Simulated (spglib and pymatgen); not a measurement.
Space group R-3m, hexagonal axes (No. 166); a = b = 3.526 Å, c = 18.275 Å, α = β = 90.00°, γ = 120.00°

```json
[
 {"atom": "Fe", "site": "3a", "symmetry": "-3m", "x": "0.0000", "y": "0.0000", "z": "0.0000"},
 {"atom": "Cl", "site": "6c", "symmetry": "3m", "x": "0.0000", "y": "0.0000", "z": "0.2579"}
]
```

### Question
With the formal charges Fe +2, Cl -1, give the electrostatic site potentials and the Ewald energy per formula unit.

### Answer
Ewald energy -25.95 eV per FeCl2 (-2504 kJ/mol). Potentials: Fe (3a) -15.21 V, Cl (6c) 10.74 V (zero of potential: the cell average). This is the point-charge term alone, without repulsion, polarisation or covalency.

Structure: Materials Project mp-23229, relaxed with DFT. By spglib and pymatgen, symprec 0.01 Å.
